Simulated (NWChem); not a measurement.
Molecule: CH5FO2Si; SMILES C([Si@H](O)F)O

```xyz
10

O      0.1457    -2.2062     0.0224
C     -0.7460    -1.1475    -0.2639
Si    -0.0131     0.4711     0.3240
O     -0.8128     1.7227    -0.3939
F      1.5353     0.4140    -0.1967
H      0.9952    -1.9875    -0.3783
H     -1.0067    -1.0791    -1.3405
H     -1.6924    -1.3589     0.2604
H      0.0710     0.6377     1.7995
H     -0.6359     2.6184    -0.0932
```
Atoms are numbered in this order, from 1.

Computed with NWChem. Structure relaxed at the PBE0/def2-SVP level. Level: PBE0/def2-SVP with SMD (1 M gas to 1 M solution), gas-phase geometry. Reactions with the solvent are ignored.

**Question.** Estimate the computed values for solvent toluene. Quantities: solvation free energy (kcal/mol); cavity-dispersion-structure term (kcal/mol); dipole in solution (D).

**Answer.** 
```yaml
solvation free energy (kcal/mol): -4.3
cavity-dispersion-structure term (kcal/mol): -1.1
dipole in solution (D): 2.24
```
